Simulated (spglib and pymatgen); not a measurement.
Given:

```yaml
crystal:
  lattice:
    - [6.28647, -1.89678, 0.00000]
    - [6.28647, 1.89678, 0.00000]
    - [-2.94403, 0.00000, 11.07146]
  atoms:
    - { symbol: Ho, position: [0.69290, 0.69290, 0.79640] }
    - { symbol: Ho, position: [0.30660, 0.30660, 0.19790] }
    - { symbol: Ho, position: [0.99970, 0.99970, 0.99480] }
    - { symbol: Ho, position: [0.11370, 0.11370, 0.43190] }
    - { symbol: Mg, position: [0.88560, 0.88560, 0.57840] }
    - { symbol: S, position: [0.74320, 0.74320, 0.35890] }
    - { symbol: S, position: [0.26650, 0.26650, 0.64750] }
    - { symbol: S, position: [0.33900, 0.33900, 0.94950] }
    - { symbol: S, position: [0.65960, 0.65960, 0.05140] }
    - { symbol: S, position: [0.03610, 0.03610, 0.77660] }
    - { symbol: S, position: [0.96200, 0.96200, 0.21510] }
    - { symbol: S, position: [0.49510, 0.49510, 0.50180] }
```

Task: Reduce this cell to its standard setting and name the space group.

Result: Monoclinic, point group m, Pearson symbol mS24; the primitive cell holds 12 atoms. Sites, in one of the equivalent choices of origin:

Space group Cm (No. 8); a = 12.573 Å, b = 3.794 Å, c = 11.456 Å, α = 90.00°, β = 104.89°, γ = 90.00°

| atom | site | symmetry | x | y | z |
|---|---|---|---|---|---|
| Ho | 2a | m | 0.3071 | 0.0000 | 0.2036 |
| Ho | 2a | m | 0.1934 | 0.5000 | 0.8021 |
| Ho | 2a | m | 0.0003 | 0.0000 | 0.0052 |
| Ho | 2a | m | 0.3863 | 0.5000 | 0.5681 |
| Mg | 2a | m | 0.1144 | 0.0000 | 0.4216 |
| S | 2a | m | 0.2568 | 0.0000 | 0.6411 |
| S | 2a | m | 0.2335 | 0.5000 | 0.3525 |
| S | 2a | m | 0.1610 | 0.5000 | 0.0505 |
| S | 2a | m | 0.3404 | 0.0000 | 0.9486 |
| S | 2a | m | 0.4639 | 0.5000 | 0.2234 |
| S | 2a | m | 0.0380 | 0.0000 | 0.7849 |
| S | 2a | m | 0.0049 | 0.5000 | 0.4982 |

Coordinates from mp-1223962 of the Materials Project (computed, not measured). Worked out with spglib and pymatgen to 0.01 Å.
